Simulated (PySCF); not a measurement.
Gas-phase reaction: Si + 2 F ⇌ SiF2

Energies from PySCF (xtb for GFN2), thermal terms from the rigid-rotor harmonic-oscillator model, ideal gas at 1 bar. 'Table' is the NASA 1993 thermochemical table (part measured, part estimated). After a fit of one offset per element over all species, the range-separated, M06-2X, PBE0/def2-QZVP and CCSD(T)/def2-TZVPP enthalpies, where run, lie to one side of the table for SiF2 (-43 kJ/mol): a fault of the table's entry, another state or a shared error of the levels is possible; this was not checked at source. † marks an energy on the PBE0/def2-TZVP geometry and frequencies; other levels use their own. MP2 and CCSD(T) freeze the core. 6-31G* has spherical d functions here. Open shells (unrestricted): Si (multiplicity 3), F (multiplicity 2); the rest are closed-shell singlets. GFN2 has no spin-polarisation term. Spin-orbit splitting is ignored; it lowers the true energy and changes the entropy of Si, F. B3LYP is the form with VWN-RPA correlation. MP2 isn't extrapolated to the basis-set limit. CCSD(T) isn't extrapolated to the basis-set limit. The table's entry may be an old estimate for SiF2 (not checked at source).

```tsv
level	ΔH°(298 K), kJ
table	-1196.6
B3LYP/def2-TZVP†	-1215.0
BLYP/def2-TZVP†	[?]
CCSD(T)/def2-SVP†	-1107.1
CCSD(T)/def2-TZVPP†	-1197.0
GFN2-xTB	-1207.6
HF/6-31G*	-841.0
HF/def2-TZVP†	[?]
MP2/def2-SVP†	[?]
MP2/def2-TZVPP†	[?]
PBE/def2-TZVP†	-1251.9
r2SCAN/def2-TZVP†	-1221.1
```

### Question
Complete the blanks.

### Answer

- BLYP/def2-TZVP†, ΔH°(298 K), kJ: -1236.8
- HF/def2-TZVP†, ΔH°(298 K), kJ: -878.4
- MP2/def2-SVP†, ΔH°(298 K), kJ: -1165.4
- MP2/def2-TZVPP†, ΔH°(298 K), kJ: -1261.3
